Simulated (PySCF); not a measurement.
PySCF input (HF/def2-TZVPD):

```python
from pyscf import gto, scf, dft

mol = gto.M(
    atom='''
    C    -1.25217804    0.08561694   -0.04458645
    Si    0.46157010    0.01567277    0.01527222
    H    -1.72469201   -0.91091932   -0.03607898
    H     1.50208563   -1.09640226    0.07795189
    H     1.27369327    1.27420114    0.01183472
    ''',
    basis='def2-tzvpd',
    charge=-1,
    spin=0,
    verbose=4,
)

mf = scf.RHF(mol).density_fit(auxbasis='def2-universal-jkfit')
mf.conv_tol = 1e-9
mf.max_cycle = 100
mf.max_memory = 1500
mf.kernel()
if not mf.converged:
    mf = mf.newton()
    mf.kernel(mf.make_rdm1())
mf.analyze()
```

Output:

```
PySCF version 2.14.0

[INPUT] verbose = 4
[INPUT] num. atoms = 5
[INPUT] num. electrons = 24
[INPUT] charge = -1
[INPUT] spin (= nelec alpha-beta = 2S) = 0
[INPUT] symmetry False subgroup None
[INPUT] Mole.unit = angstrom
[INPUT] Symbol           X                Y                Z      unit          X                Y                Z       unit  Magmom
[INPUT]  1 C     -1.252178040000   0.085616940000  -0.044586450000 AA   -2.366273554795   0.161792568223  -0.084256179367 Bohr   0.0
[INPUT]  2 Si     0.461570100000   0.015672770000   0.015272220000 AA    0.872241076288   0.029617242913   0.028860313114 Bohr   0.0
[INPUT]  3 H     -1.724692010000  -0.910919320000  -0.036078980000 AA   -3.259195548126  -1.721388036375  -0.068179391054 Bohr   0.0
[INPUT]  4 H      1.502085630000  -1.096402260000   0.077951890000 AA    2.838530456345  -2.071899993754   0.147307722992 Bohr   0.0
[INPUT]  5 H      1.273693270000   1.274201140000   0.011834720000 AA    2.406931447002   2.407891182209   0.022364379561 Bohr   0.0

nuclear repulsion = 44.4291258987794
number of shells = 43
number of NR pGTOs = 154
number of NR cGTOs = 107
basis = def2-tzvpd
ecp = {}

******** <class 'pyscf.df.df_jk.DFRHF'> ********
method = DFRHF
initial guess = minao
damping factor = 0
level_shift factor = 0
DIIS = <class 'pyscf.scf.diis.CDIIS'>
diis_start_cycle = 1
diis_space = 8
diis_damp = 0
SCF conv_tol = 1e-09
SCF conv_tol_grad = None
SCF max_cycles = 100
direct_scf = False
Set gradient conv threshold to 3.16228e-05
Initial guess from minao.
******** <class 'pyscf.df.df.DF'> ********
auxbasis = def2-universal-jkfit
init E= -328.235883344334
  HOMO = -0.205724903984635  LUMO = 0.0101404142931614  gap/eV = 5.87399
cycle= 1 E= -328.368047792268  delta_E= -0.132  |g|= 0.397  |ddm|= 1.55
  HOMO = 0.00363961827368087  LUMO = 0.197176949561346  gap/eV = 5.26642
cycle= 2 E= -328.397075801398  delta_E= -0.029  |g|= 0.334  |ddm|= 1.21
  HOMO = -0.0709802800915847  LUMO = 0.20914532667269  gap/eV = 7.62261
cycle= 3 E= -328.432832530153  delta_E= -0.0358  |g|= 0.0469  |ddm|= 0.519
  HOMO = -0.0765673035484298  LUMO = 0.209066353445344  gap/eV = 7.77249
cycle= 4 E= -328.435154339326  delta_E= -0.00232  |g|= 0.0171  |ddm|= 0.146
  HOMO = -0.0724083428039428  LUMO = 0.209374087880683  gap/eV = 7.66769
cycle= 5 E= -328.43562193197  delta_E= -0.000468  |g|= 0.00957  |ddm|= 0.0675
  HOMO = -0.0722615387330094  LUMO = 0.209474041685713  gap/eV = 7.66642
cycle= 6 E= -328.435806929114  delta_E= -0.000185  |g|= 0.00457  |ddm|= 0.0583
  HOMO = -0.0718235772088924  LUMO = 0.209818521669057  gap/eV = 7.66387
cycle= 7 E= -328.435847836323  delta_E= -4.09e-05  |g|= 0.000953  |ddm|= 0.0376
  HOMO = -0.0718124842610344  LUMO = 0.20989613706983  gap/eV = 7.66568
cycle= 8 E= -328.435849351292  delta_E= -1.51e-06  |g|= 0.000229  |ddm|= 0.00763
  HOMO = -0.0717930385138459  LUMO = 0.20989969164318  gap/eV = 7.66525
cycle= 9 E= -328.435849436037  delta_E= -8.47e-08  |g|= 7.5e-05  |ddm|= 0.00279
  HOMO = -0.0717798107209546  LUMO = 0.209906051555169  gap/eV = 7.66506
cycle= 10 E= -328.43584944566  delta_E= -9.62e-09  |g|= 2.07e-05  |ddm|= 0.00114
  HOMO = -0.0717803831072175  LUMO = 0.209907789738789  gap/eV = 7.66513
cycle= 11 E= -328.435849446268  delta_E= -6.08e-10  |g|= 4.72e-06  |ddm|= 0.000244
  HOMO = -0.0717794636462905  LUMO = 0.209907540809724  gap/eV = 7.66509
Extra cycle  E= -328.435849446285  delta_E= -1.72e-11  |g|= 3.51e-06  |ddm|= 2.33e-05
converged SCF energy = -328.435849446285
**** SCF Summaries ****
Total Energy =                        -328.435849446285374
Nuclear Repulsion Energy =              44.429125898779397
One-electron Energy =                 -547.213795980175860
Two-electron Energy =                  174.348820635111110
Two-electron Coulomb Energy =          201.028311410527493
DFT Exchange-Correlation Energy =      -26.679490775416383
HOMO-LUMO gap [eV] =                     7.665093815070057
**** MO energy ****
MO #1   energy= -68.543351323955   occ= 2
MO #2   energy= -10.9963662250332  occ= 2
MO #3   energy= -5.89578835744985  occ= 2
MO #4   energy= -4.00263319988077  occ= 2
MO #5   energy= -4.0010493659035   occ= 2
MO #6   energy= -4.00049547564856  occ= 2
MO #7   energy= -0.638305010896346 occ= 2
MO #8   energy= -0.446001719902061 occ= 2
MO #9   energy= -0.297863959708565 occ= 2
MO #10  energy= -0.257719192767361 occ= 2
MO #11  energy= -0.106715975841066 occ= 2
MO #12  energy= -0.0717794636462905 occ= 2
MO #13  energy= 0.209907540809724  occ= 0
MO #14  energy= 0.234513005498798  occ= 0
MO #15  energy= 0.259088692431863  occ= 0
MO #16  energy= 0.275917924467948  occ= 0
MO #17  energy= 0.292016108716136  occ= 0
MO #18  energy= 0.295632291980762  occ= 0
MO #19  energy= 0.303675293265964  occ= 0
MO #20  energy= 0.322711795155466  occ= 0
MO #21  energy= 0.368844046568477  occ= 0
MO #22  energy= 0.373949645703737  occ= 0
MO #23  energy= 0.397966346302279  occ= 0
MO #24  energy= 0.416041692054139  occ= 0
MO #25  energy= 0.426692570275925  occ= 0
MO #26  energy= 0.442367550230945  occ= 0
MO #27  energy= 0.46359020893206   occ= 0
MO #28  energy= 0.478256545945999  occ= 0
MO #29  energy= 0.478626773837661  occ= 0
MO #30  energy= 0.502018640232585  occ= 0
MO #31  energy= 0.515353472397931  occ= 0
MO #32  energy= 0.530483574967545  occ= 0
MO #33  energy= 0.534644742762835  occ= 0
MO #34  energy= 0.576030189627757  occ= 0
MO #35  energy= 0.581974607325868  occ= 0
MO #36  energy= 0.59346569130328   occ= 0
MO #37  energy= 0.606301645647197  occ= 0
MO #38  energy= 0.606677133214994  occ= 0
MO #39  energy= 0.646167699670215  occ= 0
MO #40  energy= 0.674039376158397  occ= 0
MO #41  energy= 0.729964903670342  occ= 0
MO #42  energy= 0.735407101217519  occ= 0
MO #43  energy= 0.751790860385065  occ= 0
MO #44  energy= 0.774785153172344  occ= 0
MO #45  energy= 0.792502056188239  occ= 0
MO #46  energy= 0.809080267702717  occ= 0
MO #47  energy= 0.813683929650511  occ= 0
MO #48  energy= 0.845916988297152  occ= 0
MO #49  energy= 0.891259179428888  occ= 0
MO #50  energy= 0.903143683316838  occ= 0
MO #51  energy= 0.94330597736667   occ= 0
MO #52  energy= 1.06652722250261   occ= 0
MO #53  energy= 1.1322517016689    occ= 0
MO #54  energy= 1.15595508961107   occ= 0
MO #55  energy= 1.25758952199141   occ= 0
MO #56  energy= 1.31102848338339   occ= 0
MO #57  energy= 1.33697059039115   occ= 0
MO #58  energy= 1.46330554322576   occ= 0
MO #59  energy= 1.46896974988137   occ= 0
MO #60  energy= 1.4988305875031    occ= 0
MO #61  energy= 1.52409820587246   occ= 0
MO #62  energy= 1.58201086123939   occ= 0
MO #63  energy= 1.58856125885984   occ= 0
MO #64  energy= 1.59478338518986   occ= 0
MO #65  energy= 1.63163272500914   occ= 0
MO #66  energy= 1.67841779985468   occ= 0
MO #67  energy= 1.70597589729066   occ= 0
MO #68  energy= 1.72427238408795   occ= 0
MO #69  energy= 1.73610138761145   occ= 0
MO #70  energy= 1.80496132489283   occ= 0
MO #71  energy= 1.87911526090705   occ= 0
MO #72  energy= 1.97638940386298   occ= 0
MO #73  energy= 1.98666950297525   occ= 0
MO #74  energy= 2.10059328724641   occ= 0
MO #75  energy= 2.1792231870963    occ= 0
MO #76  energy= 2.2317290208845    occ= 0
MO #77  energy= 2.30363182549019   occ= 0
MO #78  energy= 2.33266757285196   occ= 0
MO #79  energy= 2.37508277612269   occ= 0
MO #80  energy= 2.38833410894107   occ= 0
MO #81  energy= 2.48121047556705   occ= 0
MO #82  energy= 2.49543871789305   occ= 0
MO #83  energy= 2.61666899539411   occ= 0
MO #84  energy= 2.77688417849657   occ= 0
MO #85  energy= 2.94120780066375   occ= 0
MO #86  energy= 3.00263475028122   occ= 0
MO #87  energy= 3.06521578298502   occ= 0
MO #88  energy= 3.22971681157773   occ= 0
MO #89  energy= 3.38733033961533   occ= 0
MO #90  energy= 3.40080108313849   occ= 0
MO #91  energy= 3.47568410514774   occ= 0
MO #92  energy= 3.56123118454808   occ= 0
MO #93  energy= 3.59435999546289   occ= 0
MO #94  energy= 3.73538899856259   occ= 0
MO #95  energy= 3.75780968652105   occ= 0
MO #96  energy= 3.83615344707426   occ= 0
MO #97  energy= 3.86858016289007   occ= 0
MO #98  energy= 3.9479660050527    occ= 0
MO #99  energy= 4.00919009031481   occ= 0
MO #100 energy= 4.18524779308206   occ= 0
MO #101 energy= 4.34533337352752   occ= 0
MO #102 energy= 4.91821414802767   occ= 0
MO #103 energy= 6.87277622658257   occ= 0
MO #104 energy= 7.10824873242399   occ= 0
MO #105 energy= 7.41407293619204   occ= 0
MO #106 energy= 11.8532018285826   occ= 0
MO #107 energy= 23.2999066483473   occ= 0
 ** Mulliken pop on meta-lowdin orthogonal AOs  **
 ** Mulliken pop  **
pop of  0 C 1s            1.99999
pop of  0 C 2s            1.36784
pop of  0 C 3s            0.01290
pop of  0 C 4s            0.00291
pop of  0 C 5s            0.00077
pop of  0 C 6s            0.00033
pop of  0 C 2px           1.24071
pop of  0 C 2py           1.34037
pop of  0 C 2pz           0.76898
pop of  0 C 3px           0.00868
pop of  0 C 3py           0.01653
pop of  0 C 3pz           0.00987
pop of  0 C 4px           0.00088
pop of  0 C 4py           0.00085
pop of  0 C 4pz           0.00103
pop of  0 C 3dxy          0.00212
pop of  0 C 3dyz          0.00079
pop of  0 C 3dz^2         0.00362
pop of  0 C 3dxz          0.00191
pop of  0 C 3dx2-y2       0.00483
pop of  0 C 4dxy          0.00104
pop of  0 C 4dyz          0.00010
pop of  0 C 4dz^2         0.00010
pop of  0 C 4dxz          0.00004
pop of  0 C 4dx2-y2       0.00015
pop of  0 C 5dxy          0.00238
pop of  0 C 5dyz          0.00001
pop of  0 C 5dz^2         0.00015
pop of  0 C 5dxz          0.00032
pop of  0 C 5dx2-y2       0.00016
pop of  0 C 4f-3          0.00014
pop of  0 C 4f-2          0.00001
pop of  0 C 4f-1          0.00016
pop of  0 C 4f+0          0.00009
pop of  0 C 4f+1          0.00014
pop of  0 C 4f+2          0.00002
pop of  0 C 4f+3          0.00086
pop of  1 Si 1s           2.00000
pop of  1 Si 2s           1.99989
pop of  1 Si 3s           1.00956
pop of  1 Si 4s           0.00394
pop of  1 Si 5s           0.00152
pop of  1 Si 6s           0.00110
pop of  1 Si 2px          1.99999
pop of  1 Si 2py          1.99999
pop of  1 Si 2pz          1.99999
pop of  1 Si 3px          0.80329
pop of  1 Si 3py          0.78281
pop of  1 Si 3pz          1.17665
pop of  1 Si 4px          0.00734
pop of  1 Si 4py          0.00551
pop of  1 Si 4pz          0.01825
pop of  1 Si 5px          0.00133
pop of  1 Si 5py          0.00063
pop of  1 Si 5pz          0.00133
pop of  1 Si 6px          0.00003
pop of  1 Si 6py          0.00000
pop of  1 Si 6pz          0.00001
pop of  1 Si 3dxy         0.02148
pop of  1 Si 3dyz         0.00010
pop of  1 Si 3dz^2        0.00256
pop of  1 Si 3dxz         0.01067
pop of  1 Si 3dx2-y2      0.00459
pop of  1 Si 4dxy         0.00254
pop of  1 Si 4dyz         0.00009
pop of  1 Si 4dz^2        0.00092
pop of  1 Si 4dxz         0.00034
pop of  1 Si 4dx2-y2      0.00200
pop of  1 Si 5dxy         0.00620
pop of  1 Si 5dyz         0.00001
pop of  1 Si 5dz^2        0.00078
pop of  1 Si 5dxz         0.00114
pop of  1 Si 5dx2-y2      0.00171
pop of  1 Si 4f-3         0.00072
pop of  1 Si 4f-2         0.00002
pop of  1 Si 4f-1         0.00054
pop of  1 Si 4f+0         0.00017
pop of  1 Si 4f+1         0.00023
pop of  1 Si 4f+2         0.00002
pop of  1 Si 4f+3         0.00080
pop of  2 H 1s            0.92211
pop of  2 H 2s            0.00491
pop of  2 H 3s            0.00128
pop of  2 H 2px           0.00296
pop of  2 H 2py           0.00463
pop of  2 H 2pz           0.00363
pop of  2 H 3px           0.00165
pop of  2 H 3py           0.00489
pop of  2 H 3pz           0.00416
pop of  3 H 1s            1.19281
pop of  3 H 2s            0.00173
pop of  3 H 3s            0.00314
pop of  3 H 2px           0.00114
pop of  3 H 2py           0.00150
pop of  3 H 2pz           0.00013
pop of  3 H 3px           0.00198
pop of  3 H 3py           0.00119
pop of  3 H 3pz           0.00033
pop of  4 H 1s            1.17345
pop of  4 H 2s            0.00114
pop of  4 H 3s            0.00181
pop of  4 H 2px           0.00087
pop of  4 H 2py           0.00243
pop of  4 H 2pz           0.00013
pop of  4 H 3px           0.00192
pop of  4 H 3py           0.00122
pop of  4 H 3pz           0.00032
 ** Mulliken atomic charges  **
charge of    0C =     -0.79176
charge of    1Si =      0.12923
charge of    2H =      0.04978
charge of    3H =     -0.20395
charge of    4H =     -0.18329

WARN: System has nonzero charge -1; the dipole moment is origin-dependent.
Location of origin: [0. 0. 0.]

Dipole moment(X, Y, Z, Debye):  3.19779, -1.46589,  0.14457
```

It need not be the lowest isomer of its formula. Whether it binds its extra electron was not tested at this geometry.
